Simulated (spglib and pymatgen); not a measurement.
## Hf2Co4P3 in P-62m

```cif
data_Co16Hf8P12
_chemical_formula_sum 'Hf8 Co16 P12'
_space_group_name_H-M_alt 'P-62m'
_space_group_IT_number 189
_space_group_name_Hall 'P -6 -2'
_cell_length_a 11.94740
_cell_length_b 11.94740
_cell_length_c 3.61569
_cell_angle_alpha 90.000
_cell_angle_beta 90.000
_cell_angle_gamma 120.000
loop_
_atom_site_label
_atom_site_type_symbol
_atom_site_symmetry_multiplicity
_atom_site_Wyckoff_symbol
_atom_site_fract_x
_atom_site_fract_y
_atom_site_fract_z
_atom_site_occupancy
Hf1 Hf 3 f 0.00000 0.17410 0.00000 1
Hf2 Hf 3 g 0.44350 0.44350 0.50000 1
Hf3 Hf 2 d 0.33333 0.66667 0.50000 1
Co1 Co 6 k 0.19300 0.37270 0.50000 1
Co2 Co 3 f 0.27850 0.27850 0.00000 1
Co3 Co 6 j 0.12690 0.48300 0.00000 1
Co4 Co 1 b 0.00000 0.00000 0.50000 1
P1 P 3 g 0.65550 0.65550 0.50000 1
P2 P 6 j 0.30850 0.48230 0.00000 1
P3 P 3 g 0.17530 0.17530 0.50000 1
```

Q: Do the factor-group analysis of the Γ-point phonons.

A: Point group -6m2, 36 atoms in the primitive cell, 108 modes. Γ = 11A1' + 11A2' + 25E' + 4A1'' + 10A2'' + 11E''. Acoustic: E' + A2''. IR active: 24E' + 9A2''. Raman active: 11A1' + 24E' + 11E''. Silent: 11A2' + 4A1''. (Labels as in phonopy's character tables, standard setting.)

The structure is the DFT-relaxed one (GGA, GGA+U or r2SCAN) of Materials Project entry mp-18581. Worked out with spglib and pymatgen to 0.01 Å.
